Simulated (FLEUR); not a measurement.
# Collinear magnetic orders of FePt (Tetraferroplatinum) with FLEUR, part 3 of 3

Does FePt (Tetraferroplatinum) prefer parallel or opposed moments?

FLEUR MaX-R8.1; PBE; all-electron FLAPW, Dirac cores, scalar-relativistic bands.

So far, largest spin moment in the muffin-tin sphere (μB): step 2 (run 1 (ferro +)) 2.98; step 4 (run 3 (antiferro q=(0,0,1/2) +-)) 2.98; step 5 (run 4 (antiferro q=(0,1/2,1/2) +-)) 2.96; step 6 (start 5: antiferro q=(1/2,1/2,0) +-) 2.79; step 7 (run 6 (antiferro q=(1/2,1/2,1/2) +-)) 2.97.

### 8. Start 7: no spin polarisation

A spinless run gives the zero against which the gain from the moments is read.

The k list default-1 (kpts.xml, not shown) is a Γ-centred 12×12×12 mesh.

File inp.xml:

```
<?xml version="1.0" encoding="UTF-8" standalone="no"?>
<fleurInput fleurInputVersion="0.39">
   <comment>
      FePt
   </comment>
   <calculationSetup>
      <cutoffs Kmax="3.6" Gmax="10.8" GmaxXC="10.8" numbands="0"/>
      <scfLoop itmax="90" minDistance="0.00002" maxIterBroyd="15" imix="Anderson" alpha="0.05" precondParam="0.0" spinf="2.0" sdNocoIR="T"/>
      <coreElectrons ctail="T" frcor="F" kcrel="0" coretail_lmax="0"/>
      <xcFunctional name="pbe" relativisticCorrections="F"/>
      <magnetism jspins="1"/>
      <soc l_soc="F" theta="0.0" phi="0.0" spav="F"/>
      <expertModes spex="0" secvar="F"/>
      <geometryOptimization l_f="F" forcealpha="1.0" forcemix="BFGS" epsdisp="0.00001" epsforce="0.00001"/>
      <ldaU l_linMix="F" mixParam="0.05" spinf="1.0"/>
   </calculationSetup>
   <cell>
      <bzIntegration valenceElectrons="32.0" mode="hist" fermiSmearingEnergy="0.00183747">
         <kPointListSelection listName="default-1"/>
         <xi:include xmlns:xi="http://www.w3.org/2001/XInclude" href="kpts.xml"> </xi:include>
      </bzIntegration>
      <xi:include xmlns:xi="http://www.w3.org/2001/XInclude" href="sym.xml"> </xi:include>
      <bulkLattice scale="1.0">
         <bravaisMatrix>
            <row-1>    5.1466691003480998     0.0000000000000000     0.0000000000000000</row-1>
            <row-2>    0.0000000000000000     5.1466691003480998     0.0000000000000000</row-2>
            <row-3>    0.0000000000000000     0.0000000000000000     7.0297811835120001</row-3>
         </bravaisMatrix>
      </bulkLattice>
   </cell>
   <atomSpecies>
      <species name="Iron (Fe)" element="Fe" atomicNumber="26">
         <mtSphere radius="2.47" gridPoints="817" logIncrement="0.015"/>
         <atomicCutoffs lmax="10" lnonsphr="8"/>
         <electronConfig flipSpins="F">
            <coreConfig>(1s1/2) (2s1/2) (2p1/2) (2p3/2)</coreConfig>
            <valenceConfig>(3s1/2) (3p1/2) (3p3/2) (4s1/2) (3d3/2) (3d5/2)</valenceConfig>
            <stateOccupation state="(3d3/2)" spinUp="1.200000" spinDown="1.200000"/>
            <stateOccupation state="(3d5/2)" spinUp="1.800000" spinDown="1.800000"/>
         </electronConfig>
         <energyParameters s="4" p="4" d="3" f="4"/>
         <lo type="SCLO" l="0" n="3" eDeriv="0"/>
         <lo type="SCLO" l="1" n="3" eDeriv="0"/>
      </species>
      <species name="Platinum (Pt)" element="Pt" atomicNumber="78">
         <mtSphere radius="2.47" gridPoints="817" logIncrement="0.016"/>
         <atomicCutoffs lmax="10" lnonsphr="8"/>
         <electronConfig flipSpins="F">
            <coreConfig>(1s1/2) (2s1/2) (2p1/2) (2p3/2) (3s1/2) (3p1/2) (3p3/2) (4s1/2) (3d3/2) (3d5/2) (4p1/2) (4p3/2) (5s1/2) (4d3/2) (4d5/2) (4f5/2) (4f7/2)</coreConfig>
            <valenceConfig>(5p1/2) (5p3/2) (6s1/2) (5d3/2) (5d5/2)</valenceConfig>
            <stateOccupation state="(6s1/2)" spinUp="0.500000" spinDown="0.500000"/>
            <stateOccupation state="(5d3/2)" spinUp="1.800000" spinDown="1.800000"/>
            <stateOccupation state="(5d5/2)" spinUp="2.700000" spinDown="2.700000"/>
         </electronConfig>
         <energyParameters s="6" p="6" d="5" f="5"/>
         <lo type="SCLO" l="1" n="5" eDeriv="0"/>
      </species>
   </atomSpecies>
   <atomGroups>
      <atomGroup species="Iron (Fe)">
         <relPos label="                   1">.0000000000 .0000000000 .0000000000</relPos>
         <force calculate="T" relaxXYZ="TTT"/>
      </atomGroup>
      <atomGroup species="Platinum (Pt)">
         <relPos label="                   2">1.000/2.000 1.000/2.000 1.000/2.000</relPos>
         <force calculate="T" relaxXYZ="TTT"/>
      </atomGroup>
   </atomGroups>
   <output dos="F" band="F" slice="F">
      <bandDOS minEnergy="-.5*Htr" maxEnergy="0.5*Htr" sigma="0.015" storeEVData="T"/>
      <plotting iplot="0" polar="F">
         <plot TwoD="T" vec1="  1.0  0.0  0.0" vec2="  0.0  1.0  0.0" vec3="  0.0  0.0  1.0" zero="  0.0  0.0  0.0" file="plot"/>
      </plotting>
      <moessbauerParams electricFieldGradient="F" isomerShift="F" coreHyperfine="F" valenceHyperfine="F"/>
   </output>
</fleurInput>
```

File crystal.txt:

```
FePt
&input film=F cartesian=F /
2.72350000000  0.00000000000  0.00000000000
0.00000000000  2.72350000000  0.00000000000
0.00000000000  0.00000000000  3.72000000000
1.8897261246
1.0 1.0 1.0

2
26 0.00000000000  0.00000000000  0.00000000000
78 0.50000000000  0.50000000000  0.50000000000

&kpt div1=12 div2=12 div3=12 gamma=T /
```

On the command line:

```bash
$ OMP_NUM_THREADS=1 inpgen -f crystal.txt > inpgen.log  # inp.xml is then edited as shown
$ OMP_NUM_THREADS=1 mpirun -n 4 fleur_MPI > fleur.log
```

Output:

```text
[banner, memory and clock lines left out]
Welcome to FLEUR        (www.flapw.de)
      MaX-Release 8.1          (www.max-centre.eu)

 ========== k-point set info ==========
 Selected k-point list: default-1
 k-point list type: mesh
 12 x 12 x 12
 Number of k points: 196

 [... set-up left out ...]
 Iteration:     1   Distance:      58.78785687 me/bohr^3
 Iteration:     2   Distance:      19.00441593 me/bohr^3
 Iteration:     3   Distance:      16.18126803 me/bohr^3
 Iteration:     4   Distance:      10.03915052 me/bohr^3
 Iteration:     5   Distance:       6.58360222 me/bohr^3
[...]
<FermiEnergy value="0.4200916000" units="Htr"/>
         [... left out ...]
         <totalEnergy value="   -19719.5212931892" units="Htr">
            <sumOfEigenvalues value="   -12063.0185978709">
               <coreElectrons value="-12044.6393642435"/>
               <valenceElectrons value="-18.3792336274"/>
            </sumOfEigenvalues>
         [... left out ...]
            <freeEnergy value="-19719.5225594528"/>
            <extrapolationTo0K value="-19719.5219263210"/>
         </totalEnergy>
         <densityConvergence units="me/bohr^3">
            <chargeDensity spin="1" distance="0.0000047654"/>
         </densityConvergence>
      </iteration>
```

Run time: 22 s. Hardware: 4 MPI ranks of Intel Xeon Platinum 8488C (Sapphire Rapids), shared host; peak memory 0.25 GiB.

Numbers from this step:

| Item | Value |
| --- | --- |
| free energy | -536595.5450 eV |
| program's band gap on this mesh (in a metal only a level spacing) | 0.001859 eV |
| final state | non-magnetic (no spin polarisation) |

It lies 731 meV a seeded atom over the first start.

### 9. Ranking

Free energies are divided by the number of seeded atoms, so that cells of unlike size compare. Wavevectors q in the names are fractions of the primitive cell's reciprocal vectors.

Orders:

```csv
start,final state,typed order kept,energy over the lowest (meV a seeded atom),largest sphere moment (μB),net moment (μB a primitive cell),mesh matched,CPU time (s)
ferro +,ferromagnetic,yes,0,2.98,3.305,yes,156.4
"antiferro q=(0,1/2,0) +-",antiferromagnetic,yes,18.87,2.946,0,yes,685.9
"antiferro q=(0,0,1/2) +-",antiferromagnetic,yes,1.417,2.978,0,yes,317.6
"antiferro q=(0,1/2,1/2) +-",antiferromagnetic,yes,202.5,2.957,0,yes,642.5
"antiferro q=(1/2,1/2,0) +-",antiferromagnetic,yes,278.4,2.785,0,yes,889.6
"antiferro q=(1/2,1/2,1/2) +-",antiferromagnetic,yes,55.82,2.967,0,yes,635.7
no spin polarisation,non-magnetic,-,731.1,0,0,yes,88.59
```

### 10. Summary of results

| Quantity | Value |
| --- | --- |
| lowest state found | ferromagnetic (typed ferro +) |
| largest site spin moment | 2.98 μB |
| next finished state | antiferromagnetic, 1.42 meV a seeded atom higher |
| energy gained by spin polarisation | 731 meV a seeded atom |

The lowest state found is ferromagnetic, reached from the start ferro +, with moments up to 2.98 μB. The two lowest states lie so close that the mesh, the functional or spin–orbit coupling could swap them. This is the lowest of 7 finished starts, no proof of the ground state.

[Logs and program files are shortened in this print: banners, set-up blocks, solver, clock and traceback lines can be left out without a mark of their own.]

[Logs are printed without paths, hosts, clocks, repeated set-up lines and the standing remarks that a program may print on its own settings, such as how far it seeks lower states.]

[Hosts, paths, dates, database ids (printed as entryN), source tags and the programs' standing remarks are cut or masked in the printed files.]

[Where a cell is said to come from a database of computed structures, the database is the Materials Project.]
